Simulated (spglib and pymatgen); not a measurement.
## ScSiRu structure problem

Space group Pnma (No. 62); a = 6.6600 Å, b = 4.1591 Å, c = 6.9351 Å, α = 90.00°, β = 90.00°, γ = 90.00°

```csv
atom,site,symmetry,x,y,z
Sc,4c,.m.,0.0075,0.7500,0.3129
Si,4c,.m.,0.2967,0.2500,0.3888
Ru,4c,.m.,0.1569,0.2500,0.0616
```

Q: List the strongest reflections for Cu Kα radiation (λ = 1.54184 Å).

A: Simulated powder pattern, Cu Kα, λ = 1.54184 Å (kinematic, ideal powder, no thermal factors, no anomalous dispersion; the 30 strongest lines at most, above 1 %, up to 2θ = 90°):

| 2θ (°) | I/Imax (%) | hkl |
|---|---|---|
| 18.47 | 72 | (101) |
| 25.69 | 20 | (002) |
| 28.39 | 100 | (111) |
| 29.03 | 13 | (102) |
| 29.76 | 11 | (201) |
| 34.50 | 48 | (210) |
| 36.33 | 92 | (112) |
| 36.93 | 71 | (211) |
| 37.44 | 27 | (202) |
| 41.34 | 18 | (103) |
| 42.77 | 74 | (301) |
| 43.51 | 40 | (212) |
| 43.52 | 66 | (020) |
| 44.86 | 73 | (013) |
| 47.00 | 14 | (113) |
| 47.65 | 12 | (121) |
| 47.90 | 17 | (203) |
| 53.75 | 17 | (312) |
| 54.71 | 13 | (104) |
| 58.73 | 13 | (222) |
| 61.46 | 10 | (411) |
| 61.58 | 9.8 | (123) |
| 62.66 | 45 | (321) |
| 66.70 | 12 | (223) |
| 71.73 | 9.8 | (015) |
| 72.37 | 11 | (124) |
| 72.86 | 40 | (314) |
| 75.17 | 9.7 | (132) |
| 76.31 | 13 | (511) |
| 80.84 | 12 | (033) |

Structure: Materials Project mp-1102525, relaxed with DFT. By spglib and pymatgen, symprec 0.01 Å.
